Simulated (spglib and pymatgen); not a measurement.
```
CeAl3Cu
1.0
   -2.11333     2.11333     5.31180
    2.11333    -2.11333     5.31180
    2.11333     2.11333    -5.31180
Ce Al Cu
1 3 1
Cartesian
  0.00000   0.00000  10.45393
  0.00000   0.00000   4.17178
  2.11333   0.00000   2.49368
  0.00000   2.11333   2.49368
  0.00000   0.00000   6.56644
```

Task: Compute the reciprocal basis b1, b2, b3 (a_i·b_j = 2π δ_ij).

Result: rows in 1/Å:
```
0.0000  1.4866  0.5914
1.4866  0.0000  0.5914
1.4866  1.4866  0.0000
```

Zone volume 2.614 Å⁻³.

Task: Reduce the Γ-centred 15×15×15 Monkhorst–Pack mesh by symmetry and time reversal: how many points are left?

Result: 288 of 3375.

Task: Give a standard band path and its points in this reciprocal basis.

Result: This is not unique; one that fits is the path of Hinuma et al. (seekpath, lattice type tI2): Γ–X, X–P, P–N, N–Γ, Γ–M, M–S, S_0–Γ, X–R, G–M.

```json
[
 {"point": "Γ", "k1": "0.0000", "k2": "0.0000", "k3": "0.0000"},
 {"point": "X", "k1": "0.0000", "k2": "0.0000", "k3": "0.5000"},
 {"point": "P", "k1": "0.2500", "k2": "0.2500", "k3": "0.2500"},
 {"point": "N", "k1": "0.0000", "k2": "0.5000", "k3": "0.0000"},
 {"point": "M", "k1": "0.5000", "k2": "0.5000", "k3": "-0.5000"},
 {"point": "S", "k1": "0.2896", "k2": "0.7104", "k3": "-0.2896"},
 {"point": "S_0", "k1": "-0.2896", "k2": "0.2896", "k3": "0.2896"},
 {"point": "R", "k1": "-0.0791", "k2": "0.0791", "k3": "0.5000"},
 {"point": "G", "k1": "0.5000", "k2": "0.5000", "k3": "-0.0791"}
]
```

Coordinates from mp-1069443 of the Materials Project (computed, not measured). Worked out with spglib and pymatgen to 0.01 Å.
